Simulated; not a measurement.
Effort and miss along a sweep of basis.ecutwfc: CaIn (Pm-3m, 2 atoms in the cell)

```xyz
2
Lattice="3.8730 0.0000 0.0000 0.0000 3.8730 0.0000 0.0000 0.0000 3.8730" Properties=species:S:1:pos:R:3 pbc="T T T"
Ca     0.0000     0.0000     0.0000
In     1.9365     1.9365     1.9365
```

Method of the run: PBEsol, default PAW files made with PBE (plane waves).

Base settings: basis.ecutwfc = 420 eV; kpoints.mp_grid.grid = 6 6 6; hamiltonian.xc = pbesol; hamiltonian.pseudopotentials = {kind: paw} (the program's default PAW files); scf.occupations.method = fermi_dirac; scf.occupations.width = 0.1 eV.

Misses are taken against the tightest run, 840 eV, which need not be fully converged itself. The energy is the free energy per atom.

The count of work is k-points × plane waves × bands × iterations; it is no time, and leaves out set-up, grids and terms that scale otherwise. 

The program's pressure holds its estimate of the finite-basis (Pulay) stress, which hides part of the cutoff error; the uncorrected pressure shows it.

The starting cell comes from a database of computed structures (which also holds hypothetical and non-ambient phases and stackings), without a prior relaxation at this level. Its lattice was rescaled by a random factor within 2.5 % of one. The program's pressure includes its estimate of the finite-basis (Pulay) stress.

The runs (basis.ecutwfc): 170 eV | 210 eV | 250 eV | 295 eV | 335 eV | 380 eV | 420 eV | 485 eV | 545 eV | 630 eV | 735 eV | 840 eV.

### Question
Which is the coarsest setting among those run that, with all tighter ones, holds the energy within 10 meV/atom of the reference, and what does it save?

### Answer
335 eV, off by 5.2 meV/atom; it needs 0.25 of the reference's count of work.

### Question
Which is the coarsest setting among those run that, with all tighter ones, holds the energy within 0.5 meV/atom of the reference, and what does it save?

### Answer
485 eV, off by 0.24 meV/atom; it needs 0.43 of the reference's count of work.

### Question
For at most 0.2 times the reference's count of work, which run misses the energy least?

### Answer
250 eV, with a miss of 580 meV/atom at a count of 0.18.

### Question
What does the step from 210 eV to 545 eV buy?

### Answer
It takes the miss in the energy from 3200 to 0.17 meV/atom, for 3.8 times the count of work.

```tsv
basis.ecutwfc	energy less reference (meV/atom)	pressure less reference (GPa)	uncorrected pressure less reference (GPa)	count of work / reference
170 eV	15094.29	7.14	-351.17	0.094
210 eV	3214.83	0.44	-100.08	0.14
250 eV	576.91	0.17	-23.98	0.18
295 eV	58.27	0.04	-3.49	0.25
335 eV	5.21	0.01	-0.39	0.25
380 eV	0.97	0.00	-0.01	0.30
420 eV	0.65	0.00	-0.01	0.36
485 eV	0.24	0.00	0.00	0.43
545 eV	0.17	0.00	0.00	0.55
630 eV	0.05	0.00	0.00	0.66
735 eV	0.02	0.00	0.00	0.82
840 eV	0.00	0.00	0.00	1.0
```

Keys are those of the program.
